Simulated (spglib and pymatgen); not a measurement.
```cif
data_Ag4O4Pd2
_chemical_formula_sum 'Ag4 Pd2 O4'
_space_group_name_H-M_alt 'Immm'
_space_group_IT_number 71
_space_group_name_Hall '-I 2 2'
_cell_length_a 3.05728
_cell_length_b 4.59611
_cell_length_c 10.21127
_cell_angle_alpha 90.000
_cell_angle_beta 90.000
_cell_angle_gamma 90.000
loop_
_atom_site_label
_atom_site_type_symbol
_atom_site_symmetry_multiplicity
_atom_site_Wyckoff_symbol
_atom_site_fract_x
_atom_site_fract_y
_atom_site_fract_z
_atom_site_occupancy
Ag1 Ag 4 i 0.00000 0.00000 0.35941 1
Pd1 Pd 2 a 0.00000 0.00000 0.00000 1
O1 O 4 j 0.50000 0.00000 0.13713 1
```

Decompose the zone-centre vibrations into irreducible representations and say which are IR or Raman active.

Point group mmm, 5 atoms in the primitive cell, 15 modes. Γ = 2Ag + 2B2g + 2B3g + 3B1u + 3B2u + 3B3u. Acoustic: B1u + B2u + B3u. IR active: 2B1u + 2B2u + 2B3u. Raman active: 2Ag + 2B2g + 2B3g. Silent: none. (Labels as in phonopy's character tables, standard setting.)

Structure: Materials Project mp-5495, relaxed with DFT. By spglib and pymatgen, symprec 0.01 Å.
